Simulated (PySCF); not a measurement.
H4Si2, SMILES [SiH2]=[SiH2].

The structure is a stationary point at B3LYP-D3(BJ)/def2-TZVP.

Calculation: B3LYP-D3(BJ)/def2-TZVP (PySCF).

Frequencies are harmonic and unscaled.

Computed normal modes with their intensities:
| mode | ν (cm⁻¹) | IR (km/mol) | Raman (Å⁴/amu) | depolarisation | moving atoms (share of kinetic energy) |
|---|---|---|---|---|---|
| 1 | 293 | 0.0 | 30.9 | 0.15 | H 74 %, Si 26 % |
| 2 | 347 | 18.0 | 0.0 | – | H 98 % |
| 3 | 455 | 25.8 | 0.0 | – | H 93 % |
| 4 | 528 | 0.0 | 0.0 | – | H 100 % |
| 5 | 570 | 0.0 | 69.0 | 0.27 | Si 81 %, H 19 % |
| 6 | 611 | 0.0 | 8.3 | 0.75 | H 83 %, Si 17 % |
| 7 | 917 | 173.9 | 0.0 | – | H 95 % |
| 8 | 956 | 0.0 | 20.4 | 0.40 | H 92 % |
| 9 | 2231 | 102.7 | 0.0 | – | H 98 % |
| 10 | 2236 | 0.0 | 399.4 | 0.13 | H 98 % |
| 11 | 2251 | 0.0 | 235.3 | 0.75 | H 95 % |
| 12 | 2262 | 126.2 | 0.0 | – | H 95 % |
